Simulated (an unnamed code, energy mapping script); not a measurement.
# RbGdO2: J from the energies of magnetic orders

Aim: the exchange couplings of RbGdO2 from the energies of a few collinear orders, and the ordering temperature that they give.

Calculated with the unnamed code; PBE with U = 6 eV on Gd f, ortho-atomic projectors; plane waves, U on orthogonalised atomic orbitals unless named otherwise, collinear spin, no spin–orbit coupling.

### Step 1. The structure

The structure is trigonal, space group R-3m (No. 166). The conventional cell has a = 3.548 Å, b = 3.548 Å, c = 19.580 Å, α = 90.00°, β = 90.00°, γ = 120.00°. Rb has 6 O at 3.02 Å nearest. Nearest to Gd lie 6 O at 2.30 Å. Nearest to O lie 3 Gd at 2.30 Å and 3 Rb at 3.02 Å. Farther neighbours and most contacts between anions are not listed.

A Hubbard U penalises fractional filling of the shell. It raises the cost of virtual hops to the neighbours, so couplings that rest on such hops usually weaken.

### Step 2. Probe run

One run in the crystal's own cell, under PBE with U = 5.7 eV on Gd f, ortho-atomic projectors, shows which elements keep a moment. Transition or f elements with 0.3 μB or more enter the spin model; moments induced on other atoms do not.

input.yaml reads:

```yaml
crystal:
  lattice:
    - [1.774, 1.024219378, 6.526666667]
    - [-1.774, 1.024219378, 6.526666667]
    - [0.0, -2.048438755, 6.526666667]
  atoms:
    - { symbol: Rb, position: [0.0, 0.0, 0.0] }
    - { symbol: Gd, position: [0.5, 0.5, 0.5], spin: 7.0 }
    - { symbol: O, position: [0.22, 0.22, 0.22] }
    - { symbol: O, position: [0.78, 0.78, 0.78] }
magnetization:
  spin_polarized: true
kpoints:
  mp_grid: { grid: [8, 8, 8] }
hamiltonian:
  xc: pbe
  hubbard:
    sites: [{ species: Gd, l: f, u_eff: 5.7 }]
    projectors: ortho-atomic
scf:
  occupations: { method: fermi_dirac, width: 0.05 }
output:
  eigenvalues: true
```

Launch:

```console
$ dft run input.yaml --threads 4 --pin off --max-ram 8192MiB --backend cpu --events-out ev --progress --plain --runs-dir out
```

Numbers of over 12 decimals in the logs are rounded to 6 here.

The log of the run:

```text
basis.fft_grid_basis auto: the FFT boxes are laid along the combinations [[1, 0, -1], [0, 1, -1], [0, 0, 1]] of the cell's own vectors, 3.548, 3.548 and 6.841 Å long. The dense box has 24×24×48 points. Along the cell's own vectors, as sized, it would have 48×48×48, 4.00 times as many. Of the 12 symmetry operations that the crystal satisfies within crystal.symmetry.tolerance (time reversal apart; of a slab, those that [...]
Engine: dft, aarch64-unknown-linux-gnu
Pseudopotentials: kind: paw
Pseudopotential: Rb, paw, valence charge 9, recommended cutoff 420 eV (normal), Rb.paw
Pseudopotential: Gd, paw, valence charge 18, recommended cutoff 420 eV (normal), Gd.paw
Pseudopotential: O, paw, valence charge 6, recommended cutoff 420 eV (normal), O.paw
Functional definition: PBE
  parameter kappa = 0.804
  parameter beta = 0.066725
  exchange = pbe_x(kappa = kappa, mu = beta*pi^2/3)
  correlation = pbe_c(beta = beta)
Crystal: 4 atoms, lattice volume = 71.152 Å³
Basis set: ecut = 420 eV, 1389 PW (Γ), FFT grids on a1−a3, a2−a3, a3
Bands: 28, of which v1, the nominal top of the filled ones, is band 20 counted from 1 (19 counted from 0)
Symmetry: 12 space group operations
Space group: R-3m (ITA 166), of the structure as read, at distance tolerance 4.1e-5 Å
Magnetic group: BNS 166.97 (UNI 1327), of the structure as read, at distance tolerance 4.1e-5 Å
k-points: 65 of 512
Non-local potential: Rb, projectors of the file, l = 0: 3, l = 1: 2, l = 2: 2
Non-local potential: Gd, projectors of the file, l = 0: 3, l = 1: 2, l = 2: 2, l = 3: 3
Non-local potential: O, projectors of the file, l = 0: 2, l = 1: 2, l = 2: 1
PAW form: soft (Blöchl's): semilocal exchange-correlation on the pseudo side does not see the compensation charge
PAW one-centre angular grid: Rb, 110 points (default); XC on 64 Gauss nodes
PAW one-centre angular grid: Gd, 590 points (default); XC on 64 Gauss nodes
PAW one-centre angular grid: O, 110 points (default); XC on 64 Gauss nodes
Initial density: superposition of atomic densities (chi_scale 0.1, normalization cell, long waves kept (reshape's long-wave potential 0.18 eV rms))
Starting moments: Σ|m| = 7 μB on 1 of 4 sites
Initial wavefunctions: pseudopotential atomic-orbital guess
Functional: x = pbe(κ = 0.804, μ = 0.219515), c = pbe(β = 0.066725)
SCF iter   1: F=—  HF=-13739.363551 eV  |F-HF|=—  |Δ(HF+E_count)|=         —  Δρ=4.40e-2 (↑4.40e-2 ↓3.97e-2)  dr2=2.57e0  dr2_m=3.65e-1  M=7.000 μB ∫|m|=7.037 μB  β_m=0.30  ethr=3.10e-3  ⟨swp⟩=6.5  Hψ=17073  notcnv=0
Mixer restart at iter 1: flushing history
[...]
SCF iter   6: F=—  HF=-13739.467033 eV  |F-HF|=—  |Δ(HF+E_count)|=   1.27e-3  Δρ=1.97e-4 (↑1.97e-4 ↓1.80e-4)  dr2=1.13e-4  dr2_m=2.16e-6  M=7.000 μB ∫|m|=7.113 μB  β_m=0.83  ethr=5.10e-6  ⟨swp⟩=2.1  Hψ=6136  notcnv=0  defer=171
SCF iter   7: F=—  HF=-13739.467207 eV  |F-HF|=—  |Δ(HF+E_count)|=   1.74e-4  Δρ=1.33e-4 (↑6.99e-5 ↓1.33e-4)  dr2=2.43e-5  dr2_m=8.93e-7  M=7.000 μB ∫|m|=7.114 μB  β_m=0.86  ethr=2.90e-7  ⟨swp⟩=2.0  Hψ=6813  notcnv=0  defer=171
SCF iter   8: F=—  HF=-13739.467226 eV  |F-HF|=—  |Δ(HF+E_count)|=   1.97e-5  Δρ=4.21e-5 (↑1.59e-5 ↓4.21e-5)  dr2=2.47e-6  dr2_m=2.68e-7  M=7.000 μB ∫|m|=7.114 μB  β_m=0.93  ethr=6.23e-8  ⟨swp⟩=2.0  Hψ=5732  notcnv=0  defer=171
SCF iter   9: F=—  HF=-13739.467227 eV  |F-HF|=—  |Δ(HF+E_count)|=   9.40e-7  Δρ=4.61e-6 (↑4.60e-6 ↓4.61e-6)  dr2=7.04e-8  dr2_m=1.90e-9  M=7.000 μB ∫|m|=7.114 μB  β_m=0.96  ethr=6.33e-9  ⟨swp⟩=2.0  Hψ=6146  notcnv=0  defer=171
SCF iter  10: F=-13739.467227 eV  HF=-13739.467227 eV  |F-HF|=3.27e-9  |Δ(HF+E_count)|=   9.36e-8  Δρ=1.26e-6 (↑1.26e-6 ↓1.12e-6)  dr2=3.62e-9  dr2_m=1.67e-10  M=7.000 μB ∫|m|=7.114 μB  ethr=1.81e-10  ⟨swp⟩=7.5  Hψ=14224  notcnv=0
SCF 1 converged in 10 iterations: F = -13739.467227 eV  dr2 = 3.62e-9
[...]
SCF converged after 10 iterations
Magnetization: 7.0000 μB (23.0000 up, 16.0000 down)
Absolute magnetization: 7.1138 μB (∫|ρ↑−ρ↓|, with the PAW one-centre terms)
Spin contamination: 0.0080 ħ² per cell (⟨S²⟩ above its minimum at these occupations)
Per-site moments (μB) at R_I (Å): [(0.00230003, 1.245747), (6.843718, 0.948445), (-0.025487, 0.948445), (-0.025487, 0.948445)]
Free energy (F): -13739.467227 eV
Harris-Foulkes:  -13739.467227 eV  (|F-HF|=3.27e-9)
Internal energy: -13739.467227 eV  (E = F + TS)
E sigma→0 (E₀):  -13739.467227 eV
Fermi energy:    10.647421 eV
--- Per-component energies (eV) ---
  E_band       = -65.344063
  E_kinetic    = 954.270562
  E_local      = -3944.188011  (includes V_loc(G=0)·N_el)
  E_nonlocal   = 554.163533
  E_hartree    = 1592.625989
  E_xc         = -517.143624
  E_vxc        = -585.591761  (∫ρ·V_xc dr)
  E_hubbard    = 0.236539  (on-site DFT+U / exact-exchange correction)
  E_vhub       = -19.672736  (the Hubbard potential's part of the band-sum identity)
  E_paw        = -9381.378102  (= ΣΔE_a)
  E_vpaw       = -209.582539  (= ΣTr[D̂ρ^β])
  E_aug_tail   = 0.004875  (compensation charges beyond the density's cutoff)
  E_ewald      = -2998.058987
  E_smearing   = -0.000000  (= −TS)
  E_closure    = 0.000000  (closes the sum)
  Σ components = -13739.467227   (vs F -13739.467227, Δ=0.00e0)
--- Band table (eV; the first three rows and the last of 130) ---
  k-point 0 ↑: bands = [... 16 lower, 4.6001, 6.2748, 6.5787, 6.5787, 8.8609, 9.1895, 9.1895, 12.0140, ... 4 higher]
  k-point 1 ↑: bands = [... 16 lower, 4.5604, 6.5072, 6.7468, 6.7518, 8.6672, 8.8557, 9.0361, 12.5685, ... 4 higher]
  k-point 2 ↑: bands = [... 16 lower, 4.4951, 6.7521, 7.0849, 7.1622, 7.9309, 8.7622, 8.9098, 13.4093, ... 4 higher]
  k-point 64 ↓: bands = [... 16 lower, 12.5562, 14.6952, 15.2189, 15.3490, 15.3490, 15.5972, 15.6084, 15.6227, ... 4 higher]
Occupation matrices written to <dir>
```

The job ended after 6.1 s (4 threads of Arm Neoverse V1, shared host; peak memory 0.63 GiB; 19 s of CPU time).

In the SCF lines HF is the Harris–Foulkes energy and dr2 the Hartree energy of the density residual, in eV; the loop may stop once dr2 is under the threshold and the program's other checks hold. Hψ counts applications of the Hamiltonian.

Spin moment in the sphere by atom:

```tsv
atom	spin moment in the sphere (μB)
Rb1	0.00
Gd2	6.84
O3	-0.03
O4	-0.03
```

The run ends ferromagnetic; Gd carries the moments.

### Step 3. A run to fix the orbital filling

A corrected shell can settle in several orbital fillings. One parallel run, with an occupation width a fifth wider than the orders use, therefore is to supply the occupation matrices. All orders start from them.

input.yaml, the sections that differ from step 2:

```yaml
kpoints:
  mp_grid: { grid: [6, 6, 6] }
hamiltonian:
  xc: pbe
  hubbard:
    sites: [{ species: Gd, l: f, u_eff: 6.0 }]
    projectors: ortho-atomic
scf:
  occupations: { method: fermi_dirac, width: 0.06 }
# crystal, magnetization, output: as in step 2
```

The log of the run:

```text
[...]
Crystal: 4 atoms, lattice volume = 71.152 Å³
Basis set: ecut = 420 eV, 1389 PW (Γ), FFT grids on a1−a3, a2−a3, a3
Bands: 28, of which v1, the nominal top of the filled ones, is band 20 counted from 1 (19 counted from 0)
Symmetry: 12 space group operations
[...]
k-points: 32 of 216
[...]
Starting moments: Σ|m| = 7 μB on 1 of 4 sites
[...]
SCF iter   1: F=—  HF=-13739.323717 eV  |F-HF|=—  |Δ(HF+E_count)|=         —  Δρ=4.40e-2 (↑4.40e-2 ↓3.98e-2)  dr2=2.53e0  dr2_m=3.73e-1  M=7.000 μB ∫|m|=7.043 μB  β_m=0.30  ethr=3.10e-3  ⟨swp⟩=6.4  Hψ=8409  notcnv=0
[...]
SCF iter  10: F=-13739.454680 eV  HF=-13739.454680 eV  |F-HF|=3.07e-9  |Δ(HF+E_count)|=   8.92e-8  Δρ=1.22e-6 (↑1.22e-6 ↓1.14e-6)  dr2=3.59e-9  dr2_m=1.66e-10  M=7.000 μB ∫|m|=7.118 μB  ethr=1.71e-10  ⟨swp⟩=7.3  Hψ=6905  notcnv=0
SCF 1 converged in 10 iterations: F = -13739.454680 eV  dr2 = 3.59e-9
[...]
SCF converged after 10 iterations
Magnetization: 7.0000 μB (23.0000 up, 16.0000 down)
Absolute magnetization: 7.1178 μB (∫|ρ↑−ρ↓|, with the PAW one-centre terms)
[...]
Per-site moments (μB) at R_I (Å): [(0.00224366, 1.245747), (6.845496, 0.948445), (-0.026443, 0.948445), (-0.026443, 0.948445)]
Free energy (F): -13739.454680 eV
[...]
Internal energy: -13739.454680 eV  (E = F + TS)
E sigma→0 (E₀):  -13739.454680 eV
Fermi energy:    10.646954 eV
[...]
--- Band table (eV; the first three rows and the last of 64) ---
  k-point 0 ↑: bands = [... 16 lower, 4.4354, 6.2758, 6.5793, 6.5793, 8.8558, 9.1847, 9.1847, 12.0152, ... 4 higher]
  k-point 1 ↑: bands = [... 16 lower, 4.3748, 6.6123, 6.8552, 6.8902, 8.3745, 8.8629, 8.9369, 12.8922, ... 4 higher]
  k-point 2 ↑: bands = [... 16 lower, 4.3169, 6.6637, 7.2387, 7.2735, 7.9448, 8.6668, 8.8704, 13.3837, ... 4 higher]
  k-point 31 ↓: bands = [... 16 lower, 12.5609, 14.6940, 15.3471, 15.4817, 15.4817, 15.7248, 15.7329, 15.7502, ... 4 higher]
Occupation matrices written to <dir>
```

Wall time 2.8 s (4 threads); peak memory 0.54 GiB.

Read from the output:

```
final state                       : ferromagnetic
electrons in the corrected shells : 7.066 e
largest moment                    : 6.846 μB
```

### Step 4. Parallel start in cell A (8 atoms)

Each cell gets its own parallel run on the same mesh, so that most of the mesh error cancels in the differences.

input.yaml reads:

```yaml
crystal:
  lattice:
    - [-3.548, 0.0, 0.0]
    - [0.0, 6.145316266, 0.0]
    - [1.774, -1.024219378, -6.526666667]
  atoms:
    - { symbol: Rb, position: [0.0, 0.0, 0.0] }
    - { symbol: Rb, position: [0.5, 0.5, 0.0] }
    - { symbol: Gd, position: [0.25, 0.75, 0.5], spin: 7.0 }
    - { symbol: Gd, position: [0.75, 0.25, 0.5], spin: 7.0 }
    - { symbol: O, position: [0.67, 0.89, 0.34] }
    - { symbol: O, position: [0.17, 0.39, 0.34] }
    - { symbol: O, position: [0.83, 0.61, 0.66] }
    - { symbol: O, position: [0.33, 0.11, 0.66] }
magnetization:
  spin_polarized: true
kpoints:
  mp_grid: { grid: [6, 3, 6] }
hamiltonian:
  xc: pbe
  hubbard:
    sites:
      - { species: Gd, l: f, u_eff: 6.0 }
      - { site: 2, l: f, u_eff: 6.0, starting_ns: [{ spin: up, occupation_matrix: gd2_major }, { spin: down, occupation_matrix: gd2_minor }] }
      - { site: 3, l: f, u_eff: 6.0, starting_ns: [{ spin: up, occupation_matrix: gd2_major }, { spin: down, occupation_matrix: gd2_minor }] }
    projectors: ortho-atomic
    occupation_matrices:
      gd2_major:
        matrix:
          - [0.999, 0.0, 0.0, 0.0, 0.0, 0.0, 0.0]
          - [0.0, 0.999, 0.0, 0.0, 0.0, 0.0, 0.0]
          - [0.0, 0.0, 0.999, 0.0, 0.0, 0.0, 0.0]
          - [0.0, 0.0, 0.0, 0.999, 0.0, 0.0, 0.0]
          - [0.0, 0.0, 0.0, 0.0, 0.999, 0.0, 0.0]
          - [0.0, 0.0, 0.0, 0.0, 0.0, 0.999, 0.0]
          - [0.0, 0.0, 0.0, 0.0, 0.0, 0.0, 0.999]
      gd2_minor:
        matrix:
          - [0.01, 0.0, 0.0, 0.0, 0.0, 0.0, 0.012]
          - [0.0, 0.006, 0.0, 0.0, -0.002, 0.0, 0.0]
          - [0.0, 0.0, 0.006, -0.002, 0.0, 0.0, 0.0]
          - [0.0, 0.0, -0.002, 0.014, 0.0, 0.0, 0.0]
          - [0.0, -0.002, 0.0, 0.0, 0.014, 0.0, 0.0]
          - [0.0, 0.0, 0.0, 0.0, 0.0, 0.008, 0.0]
          - [0.012, 0.0, 0.0, 0.0, 0.0, 0.0, 0.017]
scf:
  occupations: { method: fermi_dirac, width: 0.05 }
output:
  eigenvalues: true
  write_density: true
  write_potential: true
  elf: true
  volumetric_format: npy
```

The log of the run:

```text
[...]
Crystal: 8 atoms, lattice volume = 142.305 Å³
Basis set: ecut = 420 eV, 2783 PW (Γ)
Bands: 56, of which v1, the nominal top of the filled ones, is band 39 counted from 1 (38 counted from 0)
Symmetry: 8 space group operations
[...]
k-points: 34 of 108
[...]
Starting moments: Σ|m| = 14 μB on 2 of 8 sites
[...]
SCF iter   1: F=—  HF=-27479.204728 eV  |F-HF|=—  |Δ(HF+E_count)|=         —  Δρ=4.43e-2 (↑4.43e-2 ↓4.19e-2)  dr2=4.37e0  dr2_m=9.76e-1  M=14.000 μB ∫|m|=14.179 μB  β_m=1.00  ethr=3.10e-3  ⟨swp⟩=8.1  Hψ=16115  notcnv=0  defer=4
[...]
SCF iter   5: F=—  HF=-27478.882057 eV  |F-HF|=—  |Δ(HF+E_count)|=   2.36e-2  Δρ=1.71e-3 (↑1.71e-3 ↓1.60e-3)  dr2=1.07e-2  dr2_m=3.33e-5  M=14.000 μB ∫|m|=14.231 μB  β_m=0.30  ethr=3.06e-5  ⟨swp⟩=2.4  Hψ=4917  notcnv=0  defer=308
[...]
spin-set hold released at iteration 5 (site moments contracting): the magnetisation degrees of freedom join the quasi-Newton model from the next iteration; the mixer history was flushed
SCF iter   6: F=—  HF=-27478.893892 eV  |F-HF|=—  |Δ(HF+E_count)|=   1.18e-2  Δρ=1.30e-3 (↑1.30e-3 ↓1.17e-3)  dr2=6.33e-3  dr2_m=3.69e-5  M=14.000 μB ∫|m|=14.232 μB  β_m=0.64  ethr=1.37e-5  ⟨swp⟩=1.5  Hψ=4043  notcnv=0  defer=308
[...]
SCF iter  13: F=-27478.909621 eV  HF=-27478.909621 eV  |F-HF|=2.06e-9  |Δ(HF+E_count)|=   7.49e-9  Δρ=5.65e-7 (↑5.65e-7 ↓4.82e-7)  dr2=1.60e-9  dr2_m=2.43e-11  M=14.000 μB ∫|m|=14.236 μB  ethr=2.22e-11  ⟨swp⟩=1.6  Hψ=10916  notcnv=0
SCF 1 converged in 13 iterations: F = -27478.909621 eV  dr2 = 1.60e-9
[...]
SCF converged after 13 iterations
an eigenvalue changed by more than its tolerance at an iteration that met the thresholds in force, so the SCF went on 1 time: the last check found none over its tolerance
Magnetization: 14.0000 μB (46.0000 up, 32.0000 down)
Absolute magnetization: 14.2360 μB (∫|ρ↑−ρ↓|, with the PAW one-centre terms)
[...]
Per-site moments (μB) at R_I (Å): [(0.00224761, 1.245747), (0.00224761, 1.245747), (6.845505, 0.948445), (6.845505, 0.948445), (-0.026473, 0.948445), (-0.026473, 0.948445), (-0.026473, 0.948445), (-0.026473, 0.948445)]
Free energy (F): -27478.909621 eV
[...]
Internal energy: -27478.909621 eV  (E = F + TS)
E sigma→0 (E₀):  -27478.909621 eV
Fermi energy:    10.643382 eV
[...]
--- Specified on-site occupations, and those of the state reported ---
  electrons in the specified blocks: 14.1360 specified, 14.1323 found
  site 3 (l=f) ↓: largest change of an orbital's occupation 0.0007; electrons 0.0750 specified, 0.0738 found; spectral distance 0.0007
[...]
site 2 (l=f) ↑: largest change of an orbital's occupation 0.0005; electrons 6.9930 specified, 6.9923 found; spectral distance 0.0008
[...]
--- Band table (eV; the first three rows and the last of 68) ---
  k-point 0 ↑: bands = [... 35 lower, 6.2975, 6.5792, 6.5793, 7.2946, 7.8080, 8.0161, 8.5457, 8.6859, ... 13 higher]
  k-point 1 ↑: bands = [... 35 lower, 6.3685, 6.5863, 6.5863, 7.2710, 7.7542, 8.0539, 8.6514, 8.6896, ... 13 higher]
  k-point 2 ↑: bands = [... 35 lower, 6.5837, 6.6005, 6.6005, 7.2267, 7.6635, 8.1177, 8.3504, 8.7589, ... 13 higher]
  k-point 33 ↓: bands = [... 35 lower, 15.0349, 15.1735, 15.2025, 15.3255, 15.3568, 15.4039, 15.4179, 15.4777, ... 13 higher]
Occupation matrices written to <dir>
```

It took 16 s on 4 threads; peak memory 0.87 GiB.

Spin moment in the sphere by atom:

```tsv
atom	spin moment in the sphere (μB)
Rb1	0.00
Rb2	0.00
Gd3	6.85
Gd4	6.85
O5	-0.03
O6	-0.03
O7	-0.03
O8	-0.03
```

The run ends ferromagnetic.

Spin density in the ab plane at fractional z = 0.000, with atoms of Rb within 0.2 Å of it.

Ten even steps from '0' (1.49 × 1e-4 e/Å³) to '9' (4.07 × 1e-4 e/Å³), each cell a mean:
```
58940000001597
99620011100379
65200112220035
10000122210001
00000112110000
11000011100001
11100000000011
21100001000012
21100244310022
11002699851011
00015986993000
00016950694000
00015974894000
11003799962001
22200256420011
22100011100012
21100000000011
11000011100001
00000111110000
00000122110000
43100222110023
98510111100269
69930000001598
06940000001695
```
Columns run along a (3.5 Å), rows up along b (6.1 Å). Atoms in or near the plane, at fractional coordinates: Rb at (0.00, 0.00), Rb at (0.50, 0.50).

ELF in the ab plane at fractional z = 0.000, with atoms of Rb within 0.2 Å of it. It is the smooth field of the valence electrons, not physical close to the nuclei.

Ten even steps from '_' (0.01) to '@' (0.87), each cell a mean:
```
::++%%@@%%==____..++@@@@%%==
##%%@@@@##--______==%%@@@@%%
@@@@@@%%++::______::**@@@@@@
@@@@%%++::__________--**%%@@
**++--..______________::==++
....__________..__________..
________..--==++==::________
______::++%%@@@@%%##++..____
____::**%%@@@@@@@@@@%%++..__
____==%%@@@@@@%%@@@@@@##--__
__..++@@@@%%++--++@@@@%%==__
__..**@@@@##::__--%%@@@@++__
__..++@@@@%%==::++%%@@%%==__
__..==%%@@@@%%##%%@@@@##--__
____::**@@@@@@@@@@@@%%++..__
______--**%%@@@@@@%%++::____
________::==****++==..______
..__________......__________
++==--..______________..--==
@@%%##==..__________::++##%%
@@@@@@%%++..______::**%%@@@@
%%@@@@@@##--______==%%@@@@@@
--**@@@@%%==____..++@@@@%%++
__--%%@@@@++____..**@@@@##::
```
Columns run along a (3.5 Å), rows up along b (6.1 Å). Atoms in or near the plane, at fractional coordinates: Rb at (0.00, 0.00), Rb at (0.50, 0.50).

(Part 1 of 2 ends here.)

[Logs and program files are shortened in this print: banners, set-up blocks, solver, clock and traceback lines can be left out without a mark of their own.]

[Logs are printed without paths, hosts, clocks, repeated set-up lines and the standing remarks that a program may print on its own settings, such as how far it seeks lower states.]

[Hosts, paths, dates, database ids (printed as entryN), source tags and the programs' standing remarks are cut or masked in the printed files.]

[Where a cell is said to come from a database of computed structures, the database is the Materials Project.]
